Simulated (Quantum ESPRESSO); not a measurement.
## Electric field gradients in Rb$_{2}$LiYF$_{6}$ (changed cell)

```yaml
crystal:
  lattice:
    - [0.00000, 4.40019, 4.26949]
    - [4.40019, 0.00000, 4.26949]
    - [4.40019, 4.40019, 0.00000]
  atoms:
    - { symbol: Rb, position: [0.75000, 0.75000, 0.75000] }
    - { symbol: Rb, position: [0.25000, 0.25000, 0.25000] }
    - { symbol: Li, position: [0.50000, 0.50000, 0.50000] }
    - { symbol: Y, position: [0.00000, 0.00000, 0.00000] }
    - { symbol: F, position: [0.75183, 0.24817, 0.24817] }
    - { symbol: F, position: [0.24817, 0.75183, 0.75183] }
    - { symbol: F, position: [0.24817, 0.75183, 0.24817] }
    - { symbol: F, position: [0.75183, 0.24817, 0.75183] }
    - { symbol: F, position: [0.25563, 0.25563, 0.74437] }
    - { symbol: F, position: [0.74437, 0.74437, 0.25563] }
```
The cell was made here from a computed Materials Project entry: strained by -2 % along the cube axis and by +1 % across it, atoms relaxed (PBE without dispersion, pw.x of a modified build of Quantum ESPRESSO, symmetry kept). The parent is Rb2LiYF6 in Fm-3m; whether this form has been observed was not checked. Stability against distortions was not tested. The run has no spin polarisation.

Computed: field gradients by the PAW reconstruction of the field gradient on a scalar-relativistic PBE ground state (Quantum ESPRESSO, JTH datasets), 22.5 Ha, k-mesh 5×5×5 through Γ.

| site | site symmetry | Vzz (a.u.) | η_Q | ∣C_Q∣ (MHz) |
|---|---|---|---|---|
| Rb (atoms 1, 2) | -4m2 | under 0.02 | – | under 1.3 (⁸⁵Rb) |
| Li (atom 3) | 4/mmm | under 0.02 | – | under 0.19 (⁷Li) |
| Y (atom 4) | 4/mmm | under 0.02 | – | – |
| F1 (atoms 5, 6, 7, 8) | m2m | 0.167 | 0.17 | – |
| F2 (atoms 9, 10) | 4mm | 0.190 | 0.00 | – |

Quadrupole moments taken as inputs (sizes, barn, from the tables of PySCF and pymatgen): ⁸⁵Rb 0.276, ⁷Li 0.0401.

Convention: |Vzz| is the largest principal value, η_Q = (Vxx − Vyy)/Vzz, |C_Q| = |eQVzz/h|. Cores are frozen. Against all-electron runs on small test molecules, this scheme's |Vzz| missed by −6 to +4 % (−29 % in KF) on F. Static lattice: thermal averaging is not included.
